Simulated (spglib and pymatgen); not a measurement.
LiAg structure problem

This cell was written in a non-standard basis with a shifted origin.

```xyz
4
Lattice="-4.6563 0.0000 6.0532 2.3281 -6.9844 3.0266 -2.3281 2.3281 3.0266" Properties=species:S:1:pos:R:3 pbc="T T T"
Ag    -2.5208    -0.2293     3.8696
Ag    -0.1926    -4.8855     5.3829
Li    -4.8489    -0.2293     8.4095
Li    -4.8489    -2.5574     9.9228
```

**Question.** Reduce this cell to its standard setting and name the space group.

**Answer.** Tetragonal, point group 4/mmm, Pearson symbol tI8; the primitive cell holds 4 atoms. Sites, in one of the equivalent choices of origin:

Space group I4₁/amd, origin choice 1 (No. 141); a = b = 4.656 Å, c = 6.053 Å, α = β = γ = 90.00°

```
atom  site  symmetry       x       y       z
----  ----  --------  ------  ------  ------
Li      4b      -4m2  0.0000  0.0000  0.5000
Ag      4a      -4m2  0.0000  0.0000  0.0000
```

The structure is the DFT-relaxed one (GGA, GGA+U or r2SCAN) of Materials Project entry mp-1018026. Analysis: spglib and pymatgen, 0.01 Å.
